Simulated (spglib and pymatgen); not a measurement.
Space group P-6 (No. 174); a = b = 8.9976 Å, c = 3.5525 Å, α = β = 90.00°, γ = 120.00°

```tsv
atom	site	symmetry	x	y	z
Yb	1f	-6..	0.6667	0.3333	0.5000
Yb	1c	-6..	0.3333	0.6667	0.0000
Co	3j	m..	0.1531	0.2728	0.0000
Co	3j	m..	0.4353	0.0590	0.0000
Co	3k	m..	0.2357	0.1035	0.5000
Co	3k	m..	0.0529	0.6173	0.5000
P	3j	m..	0.4058	0.2925	0.0000
P	3k	m..	0.1107	0.4024	0.5000
P	1a	-6..	0.0000	0.0000	0.0000
```

Problem. Expand the sites to the full conventional cell.

Solution. 21 atoms, in fractional coordinates:

| atom | x | y | z |
|---|---|---|---|
| Yb | 0.6667 | 0.3333 | 0.5000 |
| Yb | 0.3333 | 0.6667 | 0.0000 |
| Co | 0.1197 | 0.8469 | 0.0000 |
| Co | 0.1531 | 0.2728 | 0.0000 |
| Co | 0.7272 | 0.8803 | 0.0000 |
| Co | 0.4353 | 0.0590 | 0.0000 |
| Co | 0.6237 | 0.5647 | 0.0000 |
| Co | 0.9410 | 0.3763 | 0.0000 |
| Co | 0.2357 | 0.1035 | 0.5000 |
| Co | 0.8678 | 0.7643 | 0.5000 |
| Co | 0.8965 | 0.1322 | 0.5000 |
| Co | 0.0529 | 0.6173 | 0.5000 |
| Co | 0.3827 | 0.4356 | 0.5000 |
| Co | 0.5644 | 0.9471 | 0.5000 |
| P | 0.4058 | 0.2925 | 0.0000 |
| P | 0.7075 | 0.1133 | 0.0000 |
| P | 0.8867 | 0.5942 | 0.0000 |
| P | 0.1107 | 0.4024 | 0.5000 |
| P | 0.2917 | 0.8893 | 0.5000 |
| P | 0.5976 | 0.7083 | 0.5000 |
| P | 0.0000 | 0.0000 | 0.0000 |

Coordinates from mp-567602 of the Materials Project (computed, not measured). Worked out with spglib and pymatgen to 0.01 Å.
